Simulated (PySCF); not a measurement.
Gas-phase reaction: Na₂ + Al₂F₆ + F₂ = 2 NaAlF₄

Computed with PySCF and rigid-rotor harmonic-oscillator thermochemistry at 1 bar. 'Table' is the NASA 1993 thermochemical table (part measured, part estimated). After a fit of one offset per element over all species, the range-separated, M06-2X, PBE0/def2-QZVP and CCSD(T)/def2-TZVPP enthalpies, where run, lie to one side of the table for Na₂ (-22 kJ/mol), Al₂F₆ (+36 kJ/mol): a fault of the table's entry, another state or a shared error of the levels is possible; this was not checked at source. S°(298 K) at PBE0/def2-TZVP differs from the NASA 1993 table for Al₂F₆ (+7 J/mol/K), NaAlF₄ (+8 J/mol/K); whether the harmonic model or the table's entry is off was not settled. † marks an energy on the PBE0/def2-TZVP geometry and frequencies; other levels use their own. MP2 and CCSD(T) freeze the core. 6-31G* has spherical d functions here. All species are closed-shell singlets. B3LYP is the form with VWN-RPA correlation. For Na the outer core is correlated in a valence basis, which is rough. MP2 isn't extrapolated to the basis-set limit; its ΔH°(298 K) is -1215.0 kJ in def2-SVP and -1208.0 kJ in def2-TZVPP. CCSD(T) isn't extrapolated to the basis-set limit. The harmonic model lacks anharmonicity and excited electronic states, which grow with temperature; levels with a mode under 35 cm⁻¹ are left out. Soft modes under 120 cm⁻¹ make the harmonic entropy rough for Al₂F₆, NaAlF₄. The table's entry may be an old estimate for Na₂, Al₂F₆, NaAlF₄ (not checked at source).

```tsv
level	ΔH°(298 K), kJ	minus table	ΔG°(2000 K), kJ
table	-1190.3	-	-944.8
B3LYP/6-31G*	-1118.6	71.7	-879.2
CCSD(T)/def2-SVP†	-1165.0	25.3	-943.9
MP2/def2-TZVPP†	-1208.0	-17.7	-986.9
PBE0/def2-QZVP†	-1135.2	55.1	-914.0
PBE0/def2-SVP†	-1140.9	49.4	-919.8
ωB97M-V/def2-TZVP†	-1158.8	31.5	-937.7
```
